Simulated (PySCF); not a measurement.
Gas-phase reaction: 2 TaCl4NH2 + N → 2 TaCl3NH + 2 Cl + NH2

Method: PySCF energies plus ideal-gas RRHO corrections (1 bar). † marks an energy on the PBE0/def2-TZVP geometry and frequencies; other levels use their own. Open shells (unrestricted): N (multiplicity 4), Cl (multiplicity 2, electronic degeneracy 6), NH2 (multiplicity 2); the rest are closed-shell singlets. Spin-orbit splitting is ignored; it lowers the true energy and changes the entropy of Cl. B3LYP is the form with VWN-RPA correlation. Ta: scalar-relativistic def2 core potential, no spin-orbit coupling. TaCl4NH2, TaCl3NH: computed as isolated molecules; such fragments, hydroxides, amides, oligomers or adducts are transient or little studied in the gas. The harmonic model lacks anharmonicity and excited electronic states, which grow with temperature; levels with a mode under 35 cm⁻¹ are left out. Soft modes under 120 cm⁻¹ make the harmonic entropy rough for TaCl4NH2, TaCl3NH.

```csv
level,"ΔE electronic, kJ","ΔH°(298 K), kJ","ΔS°(298 K), J/K","ΔG°(1600 K), kJ"
B3LYP/def2-TZVP†,333,317,290,-129
HF/def2-TZVP†,392,377,290,-69
PBE/def2-SVP,389,375,288,-65
PBE0/def2-TZVP,385,369,290,-77
r2SCAN/def2-TZVP†,419,404,290,-42
LDA/def2-TZVP†,492,477,290,31
ωB97M-V/def2-TZVP†,409,394,290,-52
```
ΔH° is lowest at B3LYP/def2-TZVP† and highest at LDA/def2-TZVP†. No reference value is set beside these.
